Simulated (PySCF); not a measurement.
Gas-phase reaction: 2 H2 + 3 H2SiO → SiO(OH)2 + 2 SiH4

Energies from PySCF (xtb for GFN2), thermal terms from the rigid-rotor harmonic-oscillator model, ideal gas at 1 bar. † marks an energy on the PBE0/def2-TZVP geometry and frequencies; other levels use their own. MP2 freezes the core. All species are closed-shell singlets. H2SiO, SiO(OH)2: computed as isolated molecules; such fragments, hydroxides, amides, oligomers or adducts are transient or little studied in the gas. MP2 isn't extrapolated to the basis-set limit.

MP2/def2-SVP† gives ΔH°(298 K) = -448 kJ.

Question: What do M06-2X/def2-TZVP†, GFN2-xTB, PBE/def2-SVP give?

Answer: M06-2X/def2-TZVP†: -470 kJ; GFN2-xTB: -78 kJ; PBE/def2-SVP: -446 kJ. For scale, ΔH°(298 K) is -448 kJ at this level, -458 kJ at ωB97M-V/def2-TZVP†, and runs from -518 to -78 kJ over the 20 levels computed.
